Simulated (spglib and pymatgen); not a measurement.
Space group Pnma (No. 62); a = 6.0650 Å, b = 5.1869 Å, c = 8.5430 Å, α = 90.00°, β = 90.00°, γ = 90.00°

| atom | site | symmetry | x | y | z |
|---|---|---|---|---|---|
| Pb | 4c | .m. | 0.2549 | 0.2500 | 0.4161 |
| C | 4c | .m. | 0.0883 | 0.7500 | 0.2579 |
| O | 8d | 1 | 0.0908 | 0.5341 | 0.1817 |
| O | 4c | .m. | 0.0963 | 0.7500 | 0.4090 |

### Question
Generate every atomic position in the conventional cell.

### Answer
20 atoms, in fractional coordinates:

```csv
atom,x,y,z
Pb,0.2451,0.7500,0.9161
Pb,0.2549,0.2500,0.4161
Pb,0.7451,0.7500,0.5839
Pb,0.7549,0.2500,0.0839
C,0.0883,0.7500,0.2579
C,0.4117,0.2500,0.7579
C,0.5883,0.7500,0.2421
C,0.9117,0.2500,0.7421
O,0.0908,0.5341,0.1817
O,0.0908,0.9659,0.1817
O,0.4092,0.0341,0.6817
O,0.4092,0.4659,0.6817
O,0.5908,0.5341,0.3183
O,0.5908,0.9659,0.3183
O,0.9092,0.0341,0.8183
O,0.9092,0.4659,0.8183
O,0.0963,0.7500,0.4090
O,0.4037,0.2500,0.9090
O,0.5963,0.7500,0.0910
O,0.9037,0.2500,0.5910
```

Coordinates from mp-19893 of the Materials Project (computed, not measured). By spglib and pymatgen, symprec 0.01 Å.
